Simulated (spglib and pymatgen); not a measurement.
Space group Pmc2₁ (No. 26); a = 3.7677 Å, b = 7.2774 Å, c = 4.9551 Å, α = β = γ = 90.00°

```
atom  site  symmetry       x       y       z
----  ----  --------  ------  ------  ------
Al      2b       m..  0.5000  0.1401  0.3118
Ni      2b       m..  0.5000  0.4688  0.4457
Ni      2a       m..  0.0000  0.0215  0.5661
Ni      2b       m..  0.5000  0.1880  0.8339
Ni      2a       m..  0.0000  0.3206  0.1606
Ge      2a       m..  0.0000  0.6498  0.1818
```

Q: Generate every atomic position in the conventional cell.

A: 12 atoms, in fractional coordinates:

```json
[
 {"atom": "Al", "x": "0.5000", "y": "0.1401", "z": "0.3118"},
 {"atom": "Al", "x": "0.5000", "y": "0.8599", "z": "0.8118"},
 {"atom": "Ni", "x": "0.5000", "y": "0.4688", "z": "0.4457"},
 {"atom": "Ni", "x": "0.5000", "y": "0.5312", "z": "0.9457"},
 {"atom": "Ni", "x": "0.0000", "y": "0.0215", "z": "0.5661"},
 {"atom": "Ni", "x": "0.0000", "y": "0.9785", "z": "0.0661"},
 {"atom": "Ni", "x": "0.5000", "y": "0.1880", "z": "0.8339"},
 {"atom": "Ni", "x": "0.5000", "y": "0.8120", "z": "0.3339"},
 {"atom": "Ni", "x": "0.0000", "y": "0.3206", "z": "0.1606"},
 {"atom": "Ni", "x": "0.0000", "y": "0.6794", "z": "0.6606"},
 {"atom": "Ge", "x": "0.0000", "y": "0.3502", "z": "0.6818"},
 {"atom": "Ge", "x": "0.0000", "y": "0.6498", "z": "0.1818"}
]
```

Coordinates from mp-1228880 of the Materials Project (computed, not measured). Worked out with spglib and pymatgen to 0.01 Å.
